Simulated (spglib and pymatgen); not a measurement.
Space group I4/mcm (No. 140); a = b = 8.107 Å, c = 13.072 Å, α = β = γ = 90.00°

```tsv
atom	site	symmetry	x	y	z
Dy	4c	4/m..	0.0000	0.0000	0.0000
Dy	16l	..m	0.3457	0.1543	0.1395
Bi	4a	422	0.0000	0.0000	0.2500
Au	8h	m.2m	0.1380	0.3620	0.0000
```

### Question
List all atoms of the conventional cell.

### Answer
32 atoms, in fractional coordinates:

| atom | x | y | z |
|---|---|---|---|
| Dy | 0.0000 | 0.0000 | 0.0000 |
| Dy | 0.0000 | 0.0000 | 0.5000 |
| Dy | 0.5000 | 0.5000 | 0.0000 |
| Dy | 0.5000 | 0.5000 | 0.5000 |
| Dy | 0.1543 | 0.3457 | 0.3605 |
| Dy | 0.1543 | 0.3457 | 0.6395 |
| Dy | 0.1543 | 0.6543 | 0.1395 |
| Dy | 0.1543 | 0.6543 | 0.8605 |
| Dy | 0.3457 | 0.1543 | 0.1395 |
| Dy | 0.3457 | 0.1543 | 0.8605 |
| Dy | 0.3457 | 0.8457 | 0.3605 |
| Dy | 0.3457 | 0.8457 | 0.6395 |
| Dy | 0.6543 | 0.1543 | 0.3605 |
| Dy | 0.6543 | 0.1543 | 0.6395 |
| Dy | 0.6543 | 0.8457 | 0.1395 |
| Dy | 0.6543 | 0.8457 | 0.8605 |
| Dy | 0.8457 | 0.3457 | 0.1395 |
| Dy | 0.8457 | 0.3457 | 0.8605 |
| Dy | 0.8457 | 0.6543 | 0.3605 |
| Dy | 0.8457 | 0.6543 | 0.6395 |
| Bi | 0.0000 | 0.0000 | 0.2500 |
| Bi | 0.0000 | 0.0000 | 0.7500 |
| Bi | 0.5000 | 0.5000 | 0.2500 |
| Bi | 0.5000 | 0.5000 | 0.7500 |
| Au | 0.1380 | 0.3620 | 0.0000 |
| Au | 0.1380 | 0.6380 | 0.5000 |
| Au | 0.3620 | 0.1380 | 0.5000 |
| Au | 0.3620 | 0.8620 | 0.0000 |
| Au | 0.6380 | 0.1380 | 0.0000 |
| Au | 0.6380 | 0.8620 | 0.5000 |
| Au | 0.8620 | 0.3620 | 0.5000 |
| Au | 0.8620 | 0.6380 | 0.0000 |

Structure: Materials Project mp-1181507, relaxed with DFT. (spglib and pymatgen; tolerance 0.01 Å.)
